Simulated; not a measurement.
Input:

Input for the program:
```yaml
crystal:
  periodic: [false, false, false]
  atoms:
    - {symbol: Al, position_ang: [0.00000000, 0.00000000, 0.00000000]}
    - {symbol: H, position_ang: [0.00000000, 0.00000000, 1.54907605]}
    - {symbol: H, position_ang: [-0.00000000, -0.00000000, -1.54907605]}
basis:
  gaussian:
    orbitals: STO-3G
hamiltonian:
  xc: {name: PBE0}
total_charge: 1
```

What final total energy does it print?

-240.33939 Eh (PBE0/STO-3G). The basis has 11 functions.
